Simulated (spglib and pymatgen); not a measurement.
```cif
data_Co2P2Pd2
_chemical_formula_sum 'Co2 P2 Pd2'
_space_group_name_H-M_alt 'P4/nmm :1'
_space_group_IT_number 129
_space_group_name_Hall 'P 4ab 2ab -1ab'
_cell_length_a 3.58900
_cell_length_b 3.58900
_cell_length_c 5.79415
_cell_angle_alpha 90.000
_cell_angle_beta 90.000
_cell_angle_gamma 90.000
loop_
_space_group_symop_operation_xyz
  'x, y, z'
  '-y+1/2, x+1/2, z'
  '-x, -y, z'
  'y+1/2, -x+1/2, z'
  'x+1/2, -y+1/2, -z'
  '-y, -x, -z'
  '-x+1/2, y+1/2, -z'
  'y, x, -z'
  '-x+1/2, -y+1/2, -z'
  'y, -x, -z'
  'x+1/2, y+1/2, -z'
  '-y, x, -z'
  '-x, y, z'
  'y+1/2, x+1/2, z'
  'x, -y, z'
  '-y+1/2, -x+1/2, z'
loop_
_atom_site_label
_atom_site_type_symbol
_atom_site_symmetry_multiplicity
_atom_site_Wyckoff_symbol
_atom_site_fract_x
_atom_site_fract_y
_atom_site_fract_z
_atom_site_occupancy
Co1 Co 2 a 0.00000 0.00000 0.00000 1
P1 P 2 c 0.50000 0.00000 0.21924 1
Pd1 Pd 2 c 0.00000 0.50000 0.38068 1
```

**Question.** How many optical modes are there at Γ, of which symmetry, and which show in IR and Raman spectra?

**Answer.** Point group 4/mmm, 6 atoms in the primitive cell, 18 modes. Γ = 2A1g + B1g + 3Eg + 3A2u + 3Eu. Acoustic: A2u + Eu. IR active: 2A2u + 2Eu. Raman active: 2A1g + B1g + 3Eg. Silent: none. (Labels as in phonopy's character tables, standard setting.)

Structure: Materials Project mp-1018673, relaxed with DFT. (spglib and pymatgen; tolerance 0.01 Å.)
